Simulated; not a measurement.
Zero-point energy: HF/STO-3G against CCSD(T) for 12 period-2 species (kcal/mol; each level at its own relaxed geometries; where no basis is named, def2-TZVP; correlated levels with the program's default frozen cores; DFT functionals carry a dispersion term only where D3 is named; B3LYP without a tag has the VWN-RPA local term).

```tsv
species	quantity	HF/STO-3G
BH3, singlet	harmonic zero-point energy	20.16
hydrogen peroxide, singlet	harmonic zero-point energy	19.06
acetylene, singlet	harmonic zero-point energy	20.36
[CH2N]+, singlet	harmonic zero-point energy	19.52
BH2F, singlet	harmonic zero-point energy	17.13
[BFH]+, singlet	harmonic zero-point energy	9.48
methane, singlet	harmonic zero-point energy	33.90
CH3 (charge +1), singlet	harmonic zero-point energy	21.51
[BH2]+, singlet	harmonic zero-point energy	12.10
water, singlet	harmonic zero-point energy	15.30
BH2(CH3), singlet	harmonic zero-point energy	42.66
[CHF2]+, singlet	harmonic zero-point energy	13.85
```

In which direction, and by how much, should these HF/STO-3G values differ from CCSD(T)?

Over these rows HF/STO-3G lies above CCSD(T) in 12 and below it in 0. Mean signed difference +2.92 kcal/mol (median +2.45), mean absolute 2.92 kcal/mol. Range: +0.52 ([CHF2]+, singlet) to +7.64 (BH2(CH3), singlet); the mean absolute value is 16.7 % of the mean CCSD(T) value. Mean absolute difference of the other levels: B3LYP/6-31G* 0.13. Closest to frozen-core CCSD(T)/def2-TZVP on these rows: B3LYP/6-31G* (levels within 20 % of the best count alike).

```json
[
 {"species": "BH3, singlet", "quantity": "harmonic zero-point energy", "HF/STO-3G": "20.16", "B3LYP/6-31G*": "16.64", "CCSD(T)": "16.55", "HF/STO-3G − CCSD(T)": "+3.61"},
 {"species": "hydrogen peroxide, singlet", "quantity": "harmonic zero-point energy", "HF/STO-3G": "19.06", "B3LYP/6-31G*": "16.48", "CCSD(T)": "16.48", "HF/STO-3G − CCSD(T)": "+2.58"},
 {"species": "acetylene, singlet", "quantity": "harmonic zero-point energy", "HF/STO-3G": "20.36", "B3LYP/6-31G*": "16.71", "CCSD(T)": "16.46", "HF/STO-3G − CCSD(T)": "+3.90"},
 {"species": "[CH2N]+, singlet", "quantity": "harmonic zero-point energy", "HF/STO-3G": "19.52", "B3LYP/6-31G*": "17.56", "CCSD(T)": "17.19", "HF/STO-3G − CCSD(T)": "+2.32"},
 {"species": "BH2F, singlet", "quantity": "harmonic zero-point energy", "HF/STO-3G": "17.13", "B3LYP/6-31G*": "14.41", "CCSD(T)": "14.28", "HF/STO-3G − CCSD(T)": "+2.85"},
 {"species": "[BFH]+, singlet", "quantity": "harmonic zero-point energy", "HF/STO-3G": "9.48", "B3LYP/6-31G*": "8.56", "CCSD(T)": "8.54", "HF/STO-3G − CCSD(T)": "+0.94"},
 {"species": "methane, singlet", "quantity": "harmonic zero-point energy", "HF/STO-3G": "33.90", "B3LYP/6-31G*": "28.38", "CCSD(T)": "28.14", "HF/STO-3G − CCSD(T)": "+5.77"},
 {"species": "CH3 (charge +1), singlet", "quantity": "harmonic zero-point energy", "HF/STO-3G": "21.51", "B3LYP/6-31G*": "19.83", "CCSD(T)": "19.69", "HF/STO-3G − CCSD(T)": "+1.82"},
 {"species": "[BH2]+, singlet", "quantity": "harmonic zero-point energy", "HF/STO-3G": "12.10", "B3LYP/6-31G*": "11.03", "CCSD(T)": "10.95", "HF/STO-3G − CCSD(T)": "+1.16"},
 {"species": "water, singlet", "quantity": "harmonic zero-point energy", "HF/STO-3G": "15.30", "B3LYP/6-31G*": "13.28", "CCSD(T)": "13.36", "HF/STO-3G − CCSD(T)": "+1.94"},
 {"species": "BH2(CH3), singlet", "quantity": "harmonic zero-point energy", "HF/STO-3G": "42.66", "B3LYP/6-31G*": "35.21", "CCSD(T)": "35.02", "HF/STO-3G − CCSD(T)": "+7.64"},
 {"species": "[CHF2]+, singlet", "quantity": "harmonic zero-point energy", "HF/STO-3G": "13.85", "B3LYP/6-31G*": "13.32", "CCSD(T)": "13.33", "HF/STO-3G − CCSD(T)": "+0.52"}
]
```

CCSD(T) is a level with limits of its own, so these are differences from it and not errors. How the rows were picked: each rests on the lowest structure that CCSD(T) found for a species, here main-group singlets alone, and only if it has the bonds drawn (isomer and cluster sets apart). 29 such values of this class stand on points that pass the checks (modes over 15 cm⁻¹, clear bonding, no singlet with degenerate open orbitals and, where defined, T1 under 0.022 for singlets or 0.03 for open shells and <S²> within 0.1 of the pure value); d metals and atoms beyond krypton are not taken. For 22 of them HF/STO-3G reaches like points (same bonds, angles within 12°, torsions within 30°, angle sums at three-coordinate atoms within 8°) that pass too; the other 7 are left out, so the spread may be understated. These 12, one a species, are a random draw from those not tabulated elsewhere. Differences are taken before rounding.
